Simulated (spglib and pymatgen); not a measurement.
An unreduced description of a crystal follows.

```xyz
5
Lattice="-3.5087 1.4266 -3.7891 1.6723 -3.0852 -2.7101 -7.1886 -1.4280 -6.4372" Properties=species:S:1:pos:R:3 pbc="T T T"
Al    -5.2369    -2.3221    -6.7509
Al    -6.4817     0.0622    -6.6064
Li    -2.6551    -2.0756    -5.4384
Li    -4.0193     0.2973    -5.3546
Li    -7.3911    -3.2695   -10.6289
```

### Question
Determine the space group and list the independent atoms.

### Answer
Trigonal, point group -3m, Pearson symbol hR5; the primitive cell holds 5 atoms. Sites, in one of the equivalent choices of origin:

Space group R-3m, hexagonal axes (No. 166); a = 4.4339 Å, b = 4.4339 Å, c = 14.1191 Å, α = 90.00°, β = 90.00°, γ = 120.00°

```csv
atom,site,symmetry,x,y,z
Li,6c,3m,0.0000,0.0000,0.4022
Li,3a,-3m,0.0000,0.0000,0.0000
Al,6c,3m,0.0000,0.0000,0.1964
```

Structure: Materials Project mp-16506, relaxed with DFT. Worked out with spglib and pymatgen to 0.01 Å.
